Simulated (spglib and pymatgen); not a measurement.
This cell was written in a non-standard basis with a shifted origin.

```
CELL_PARAMETERS angstrom
     -0.81259     1.28260     4.61937
     -4.99704    -2.80943    -6.70310
      2.62688    -1.43627     6.72217
ATOMIC_POSITIONS crystal
  Ba 0.87312 0.93696 0.29249
  Cr 0.87312 0.43696 0.29249
  F  0.41134 0.35953 0.94595
  F  0.68144 0.16785 0.29249
  F  0.33490 0.51439 0.63903
  F  0.06480 0.70607 0.63903
  F  0.68144 0.16785 0.94595
  F  0.06480 0.70607 0.29249
```

Question: What is the symmetry of this crystal? Give space group, standard cell and sites.

Answer: Trigonal, point group -3m, Pearson symbol hR8; the primitive cell holds 8 atoms. Sites, in one of the equivalent choices of origin:

Space group R-3m, hexagonal axes (No. 166); a = b = 7.359 Å, c = 7.095 Å, α = β = 90.00°, γ = 120.00°

```tsv
atom	site	symmetry	x	y	z
Ba	3b	-3m	0.0000	0.0000	0.5000
Cr	3a	-3m	0.0000	0.0000	0.0000
F	18h	.m	0.1155	0.2310	0.1536
```

Coordinates from mp-559246 of the Materials Project (computed, not measured). Worked out with spglib and pymatgen to 0.01 Å.
